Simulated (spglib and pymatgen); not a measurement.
Space group I4/mmm (No. 139); a = 4.168 Å, b = 4.168 Å, c = 10.690 Å, α = 90.00°, β = 90.00°, γ = 90.00°

```
atom  site  symmetry       x       y       z
----  ----  --------  ------  ------  ------
Gd      2a     4/mmm  0.0000  0.0000  0.0000
Si      4e       4mm  0.0000  0.0000  0.3929
Ag      4d      -4m2  0.0000  0.5000  0.2500
```

**Question.** Describe the stacking of atomic layers parallel to (101) and the surface mesh of an ideal cut.

**Answer.** Surface mesh 4.168 Å × 6.103 Å, angle 110.0°, area 23.91 Å². The stacking repeats (up to a lateral shift) every 3.883 Å. Layers (atoms within 0.1 Å grouped), per mesh:

| layer | height (Å) | atoms | gap to next (Å) |
|---|---|---|---|
| 1 | 0.00 | Ag | 0.55 |
| 2 | 0.55 | Si | 0.83 |
| 3 | 1.39 | Si | 0.55 |
| 4 | 1.94 | Ag | 0.97 |
| 5 | 2.91 | Gd | 0.97 |

The structure is the DFT-relaxed one (GGA, GGA+U or r2SCAN) of Materials Project entry mp-21287. Analysis: spglib and pymatgen, 0.01 Å.
